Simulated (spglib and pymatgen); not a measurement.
Space group Pnma (No. 62); a = 7.6456 Å, b = 4.4088 Å, c = 7.1757 Å, α = 90.00°, β = 90.00°, γ = 90.00°

```json
[
 {"atom": "Ce", "site": "4c", "symmetry": ".m.", "x": "0.0091", "y": "0.2500", "z": "0.7680"},
 {"atom": "As", "site": "4c", "symmetry": ".m.", "x": "0.2209", "y": "0.2500", "z": "0.4063"},
 {"atom": "Rh", "site": "4c", "symmetry": ".m.", "x": "0.2457", "y": "0.2500", "z": "0.0600"}
]
```

Task: Which reflections appear in the electron diffraction pattern down [112]?

Result: one of each Friedel pair, out to 0.95 1/Å (kinematic intensities, thin crystal, no double diffraction; above 0.5 % of the strongest):

| hkl | g (1/Å) | d (Å) | I (%) |
|---|---|---|---|
| 1 1 -1 | 0.297 | 3.371 | 5.0 |
| 3 -1 -1 | 0.474 | 2.109 | 4.4 |
| 2 -2 0 | 0.524 | 1.910 | 4.7 |
| 4 0 -2 | 0.593 | 1.687 | 1.4 |
| 2 2 -2 | 0.593 | 1.686 | 100 |
| 4 -2 -1 | 0.706 | 1.416 | 4.9 |
| 1 -3 1 | 0.707 | 1.415 | 1.8 |
| 5 -1 -2 | 0.746 | 1.340 | 6.2 |
| 1 3 -2 | 0.747 | 1.339 | 1.8 |
| 5 1 -3 | 0.809 | 1.237 | 1.6 |
| 4 2 -3 | 0.809 | 1.236 | 1.0 |
| 6 0 -3 | 0.889 | 1.125 | 11 |
| 3 3 -3 | 0.890 | 1.124 | 3.1 |
| 6 -2 -2 | 0.948 | 1.054 | 27 |
| 5 -3 -1 | 0.954 | 1.048 | 2.4 |

The structure is the DFT-relaxed one (GGA, GGA+U or r2SCAN) of Materials Project entry mp-10478. (spglib and pymatgen; tolerance 0.01 Å.)
